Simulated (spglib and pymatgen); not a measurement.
## Ag$_{2}$PdO$_{2}$: one structure

Space group Immm (No. 71); a = 3.0573 Å, b = 4.5961 Å, c = 10.2113 Å, α = β = γ = 90.00°

```csv
atom,site,symmetry,x,y,z
Ag,4i,mm2,0.0000,0.0000,0.3594
Pd,2a,mmm,0.0000,0.0000,0.0000
O,4j,mm2,0.5000,0.0000,0.1371
```

List the spots of the zero-order Laue zone for the beam along [210].

one of each Friedel pair, out to 0.98 1/Å (kinematic intensities, thin crystal, no double diffraction; above 0.5 % of the strongest):

```
hkl      g (1/Å)  d (Å)  I (%)
-------  -------  -----  -----
002        0.196  5.106    7.9
004        0.392  2.553     37
1 -2 1     0.553  1.808    4.7
1 -2 -1    0.553  1.808    4.7
006        0.588  1.702     58
1 -2 3     0.619  1.617    100
1 -2 -3    0.619  1.617    100
1 -2 5     0.732  1.366     22
1 -2 -5    0.732  1.366     22
008        0.783  1.276     48
1 -2 7     0.875  1.142     10
1 -2 -7    0.875  1.142     10
0 0 10     0.979  1.021    3.6
```

Structure: Materials Project mp-5495, relaxed with DFT. (spglib and pymatgen; tolerance 0.01 Å.)
